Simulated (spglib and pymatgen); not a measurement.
Y$_{3}$PbC in Pm-3m

Space group Pm-3m (No. 221); a = b = c = 4.9095 Å, α = β = γ = 90.00°

| atom | site | symmetry | x | y | z |
|---|---|---|---|---|---|
| Y | 3c | 4/mm.m | 0.0000 | 0.5000 | 0.5000 |
| Pb | 1a | m-3m | 0.0000 | 0.0000 | 0.0000 |
| C | 1b | m-3m | 0.5000 | 0.5000 | 0.5000 |

Problem. How many optical modes are there at Γ, of which symmetry, and which show in IR and Raman spectra?

Solution. Point group m-3m, 5 atoms in the primitive cell, 15 modes. Γ = 4T1u + T2u. Acoustic: T1u. IR active: 3T1u. Raman active: none. Silent: T2u. (Labels as in phonopy's character tables, standard setting.)

Coordinates from mp-21017 of the Materials Project (computed, not measured). Worked out with spglib and pymatgen to 0.01 Å.
